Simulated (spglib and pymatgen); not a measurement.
Here is the system:

```xyz
9
Lattice="4.8650 0.0000 0.0000 -2.4325 4.2132 0.0000 0.0000 0.0000 5.3323" Properties=species:S:1:pos:R:3 pbc="T T T"
Be    -1.2163     2.1066     3.5549
Be     2.4325     0.0000     0.0000
Be     1.2163     2.1066     1.7774
F      2.4325     2.4490     2.6662
F     -0.9046     3.3311     4.4436
F      1.5279     0.8821     0.8887
F      0.0000     1.7643     2.6662
F      3.3371     0.8821     4.4436
F      0.9046     3.3311     0.8887
```

### Question
Find the space group, the conventional cell and the occupied Wyckoff positions.

### Answer
Hexagonal, point group 622, Pearson symbol hP9; the primitive cell holds 9 atoms. Sites, in one of the equivalent choices of origin:

Space group P6₂22 (No. 180); a = b = 4.865 Å, c = 5.332 Å, α = β = 90.00°, γ = 120.00°

| atom | site | symmetry | x | y | z |
|---|---|---|---|---|---|
| Be | 3c | 222 | 0.5000 | 0.0000 | 0.0000 |
| F | 6j | ..2 | 0.4187 | 0.2094 | 0.1667 |

Coordinates from mp-558118 of the Materials Project (computed, not measured). By spglib and pymatgen, symprec 0.01 Å.
